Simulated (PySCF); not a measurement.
Gas-phase reaction: 2 GaH₃ + 6 C₂H₅ ⇌ 2 Ga(CH₃)₃ + 3 C₂H₆

Computed with PySCF and rigid-rotor harmonic-oscillator thermochemistry at 1 bar. S°(298 K) at PBE0/def2-TZVP differs from the NASA 1993 table for C₂H₅ (+9 J/mol/K); whether the harmonic model or the table's entry is off was not settled. † marks an energy on the PBE0/def2-TZVP geometry and frequencies; other levels use their own. MP2 and CCSD(T) freeze the core. 6-31G* has spherical d functions here. Open shells (unrestricted): C₂H₅ (multiplicity 2); the rest are closed-shell singlets. B3LYP is the form with VWN-RPA correlation. Ga: all electrons, no relativistic terms. Methyl groups turn as free rotors in Ga(CH₃)₃. GaH₃: computed as isolated molecules; such fragments, hydroxides, amides, oligomers or adducts are transient or little studied in the gas. MP2 isn't extrapolated to the basis-set limit; its ΔH°(298 K) is -1292.1 kJ in def2-SVP and -1370.1 kJ in def2-TZVPP. CCSD(T) isn't extrapolated to the basis-set limit. The harmonic model lacks anharmonicity and excited electronic states, which grow with temperature; levels with a mode under 35 cm⁻¹ are left out. Internal rotation in C₂H₅, C₂H₆ is treated as a harmonic vibration of one conformer, which makes the entropy rough.

```csv
level,"ΔE electronic, kJ","ΔH°(298 K), kJ","ΔS°(298 K), J/K","ΔG°(1600 K), kJ"
B3LYP/def2-TZVP†,-1271,-1178,-579,-218
CCSD(T)/def2-SVP†,-1312,-1220,-579,-259
HF/6-31G*,-951,-847,-569,105
MP2/def2-SVP†,-1385,-1292,-579,-332
PBE0/def2-QZVP†,-1316,-1223,-579,-263
PBE0/def2-SVP†,-1314,-1222,-579,-261
r2SCAN/def2-TZVP†,-1262,-1169,-579,-209
ωB97X-V/def2-TZVP†,-1364,-1272,-579,-311
```
ΔH° is lowest at MP2/def2-SVP† and highest at HF/6-31G*. No reference value is set beside these.
